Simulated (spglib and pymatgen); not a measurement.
The cell below is in an arbitrary setting: basis, origin, orientation and order of atoms are not standard.

```xyz
5
Lattice="-1.9567 1.9567 -4.7310 -1.9567 -1.9567 14.1931 1.9567 1.9567 -4.7310" Properties=species:S:1:pos:R:3 pbc="T T T"
Er    -1.0638     1.1511    -0.6521
Ni     0.8929     1.1511     1.7134
Ni    -1.0638    -0.8057    11.1755
Si    -1.0638     1.1511     2.8840
Si    -1.0638     1.1511     5.2739
```

Question: Determine the space group and list the independent atoms.

Answer: Tetragonal, point group 4/mmm, Pearson symbol tI10; the primitive cell holds 5 atoms. Sites, in one of the equivalent choices of origin:

Space group I4/mmm (No. 139); a = b = 3.9135 Å, c = 9.4621 Å, α = β = γ = 90.00°

| atom | site | symmetry | x | y | z |
|---|---|---|---|---|---|
| Er | 2a | 4/mmm | 0.0000 | 0.0000 | 0.0000 |
| Si | 4e | 4mm | 0.0000 | 0.0000 | 0.3737 |
| Ni | 4d | -4m2 | 0.0000 | 0.5000 | 0.2500 |

Structure: Materials Project mp-4881, relaxed with DFT. By spglib and pymatgen, symprec 0.01 Å.
